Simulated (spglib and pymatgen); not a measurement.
KGeCl3: trigonal, a = 7.7227 Å, b = 7.7227 Å, c = 18.2109 Å, α = 90.00°, β = 90.00°, γ = 120.00°.

### Question
Compute d for (010) and (-2 3 3) and their interplanar angle.

### Answer
d(010) = 6.688 Å, d(-2 3 3) = 2.334 Å, angle between normals 45.7°; both lie in the zone [302].

### Question
Give the spacings of the planes (3 -1 -2) and (2 -1 -1) and the angle between them.

### Answer
d(3 -1 -2) = 2.436 Å, d(2 -1 -1) = 3.777 Å, angle between normals 11.2°; both lie in the zone [-1 -1 -1].

### Question
Compute d for (1 -2 2) and (120) and their interplanar angle.

### Answer
d(1 -2 2) = 3.555 Å, d(120) = 2.528 Å, angle between normals 127.1°; both lie in the zone [-2 1 2].

Coordinates from mp-998613 of the Materials Project (computed, not measured). Worked out with spglib and pymatgen to 0.01 Å.
